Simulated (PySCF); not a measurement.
Ligand exchange on a metal centre used in film growth or etching (Zr N(CH3)2-Br). All species are isolated molecules in the gas phase. One relaxed conformer stands for each flexible species; it need not be the lowest.

The charge on the central atom (Mulliken) from two functionals at the same geometries (PBE-D3(BJ)/def2-SVP), both in PySCF: PBE-D3(BJ)/def2-TZVP and B3LYP-D3(BJ)/def2-TZVP. B3LYP has the VWN-RPA correlation part, as in Gaussian. 

```
species                                             B3LYP-D3(BJ)/def2-TZVP (e)
--------------------------------------------------  --------------------------
1 of 4 N(CH3)2 replaced by Br ([Zr(N(CH3)2)3(Br)])                        1.26
2 of 4 N(CH3)2 replaced by Br                                             1.26
3 of 4 N(CH3)2 replaced by Br ([Zr(N(CH3)2)(Br)3])                        1.26
4 of 4 N(CH3)2 replaced by Br ([Zr(Br)4])                                 1.25
```

**Question.** What does PBE-D3(BJ)/def2-TZVP give for each?

**Answer.** 
- 1 of 4 N(CH3)2 replaced by Br ([Zr(N(CH3)2)3(Br)]): 1.00
- 2 of 4 N(CH3)2 replaced by Br: 1.06
- 3 of 4 N(CH3)2 replaced by Br ([Zr(N(CH3)2)(Br)3]): 1.11
- 4 of 4 N(CH3)2 replaced by Br ([Zr(Br)4]): 1.14
Over these rows, drawn at random from the members with no instability flagged (it was tested for open shells, ions and some series alone), PBE minus B3LYP-D3(BJ): mean -0.18 e, from -0.26 e to -0.11 e.
